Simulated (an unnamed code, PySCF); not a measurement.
Complex: H2O (SMILES O) (first 3 atoms) with C3H8O (SMILES CC(C)O); geometry from B3LYP-D3(BJ)/def2-TZVP, rigid monomers moved along the line of their centres of mass till H3···O7 is 2.61 Å.
(charge 0, multiplicity 1):
```tsv
atom	x (Å)	y (Å)	z (Å)
O	-0.5100	-0.2500	0.8198
H	-0.8964	0.4894	0.3410
H	-0.8404	-0.1695	1.7318
C	1.2053	-1.1384	4.6586
C	0.2971	0.0339	4.9969
C	0.8678	1.3669	4.5529
O	-0.9819	-0.1026	4.3387
H	2.1677	-1.0351	5.1637
H	1.3776	-1.1854	3.5821
H	0.7622	-2.0844	4.9807
H	0.1201	0.0604	6.0789
H	0.1757	2.1761	4.7881
H	1.0470	1.3596	3.4765
H	1.8133	1.5608	5.0610
H	-1.3705	-0.9474	4.5926
```

Counterpoise-corrected where a basis set is named; no monomer relaxation.

Frozen-core correlation.

Codes used: unnamed code (Gaussian orbitals); PySCF for the dispersion terms. Each number belongs to the level named beside it.

PBE/def2-TZVPPD gives -3.49 kcal/mol for the interaction energy.

How do the other levels lie against it? Give each less PBE: PBE-D3(BJ)/def2-TZVPPD, r2SCAN/def2-TZVPPD, B3LYP/def2-TZVPPD, wB97M-V/def2-TZVPPD, MP2/aug-cc-pVDZ, CCSD(T)/aug-cc-pVDZ.

PBE-D3(BJ)/def2-TZVPPD -0.65; r2SCAN/def2-TZVPPD -0.21; B3LYP/def2-TZVPPD 0.46; wB97M-V/def2-TZVPPD -0.40; MP2/aug-cc-pVDZ -0.25; CCSD(T)/aug-cc-pVDZ -0.25 kcal/mol. 1 of 6 lie above PBE; the widest gap is to PBE-D3(BJ)/def2-TZVPPD.

The unnamed code is an electronic-structure program.
